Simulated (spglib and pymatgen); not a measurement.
Simulated powder pattern, Cu Kα1, λ = 1.54056 Å (kinematic, ideal powder, no thermal factors, no anomalous dispersion; the 14 strongest lines at most, above 1 %, up to 2θ = 90°):

```json
[
 {"2θ (°)": "27.35", "I/Imax (%)": "20"},
 {"2θ (°)": "27.53", "I/Imax (%)": "59"},
 {"2θ (°)": "31.84", "I/Imax (%)": "100"},
 {"2θ (°)": "45.54", "I/Imax (%)": "36"},
 {"2θ (°)": "45.77", "I/Imax (%)": "36"},
 {"2θ (°)": "53.94", "I/Imax (%)": "9.8"},
 {"2θ (°)": "54.14", "I/Imax (%)": "19"},
 {"2θ (°)": "54.25", "I/Imax (%)": "9.6"},
 {"2θ (°)": "56.84", "I/Imax (%)": "19"},
 {"2θ (°)": "66.55", "I/Imax (%)": "11"},
 {"2θ (°)": "73.63", "I/Imax (%)": "7.7"},
 {"2θ (°)": "75.50", "I/Imax (%)": "16"},
 {"2θ (°)": "75.85", "I/Imax (%)": "16"},
 {"2θ (°)": "84.52", "I/Imax (%)": "12"}
]
```

Q: To which candidate does the pattern belong?
A) Sm3HoS4, R-3m, hexagonal axes (No. 166), a = b = 3.9613 Å, c = 39.1003 Å, α = β = 90.00°, γ = 120.00°
B) LiSmS2, R-3m, hexagonal axes (No. 166), a = b = 3.9990 Å, c = 18.5153 Å, α = β = 90.00°, γ = 120.00°
C) HoSI, Pmmn, origin choice 1 (No. 59), a = 4.1591 Å, b = 5.3145 Å, c = 9.8939 Å, α = β = γ = 90.00°
D) Sm2SO2, P-3m1 (No. 164), a = b = 3.9031 Å, c = 6.7336 Å, α = β = 90.00°, γ = 120.00°

A: A, Sm3HoS4, R-3m, hexagonal axes (No. 166), a = b = 3.9613 Å, c = 39.1003 Å, α = β = 90.00°, γ = 120.00°

Other candidates: LiSmS2, DFT-relaxed, Materials Project mp-1222296; HoSI, DFT-relaxed, Materials Project mp-1018731; Sm2SO2, DFT-relaxed, Materials Project mp-5598.

Coordinates from mp-1219190 of the Materials Project (computed, not measured). (spglib and pymatgen; tolerance 0.01 Å.)
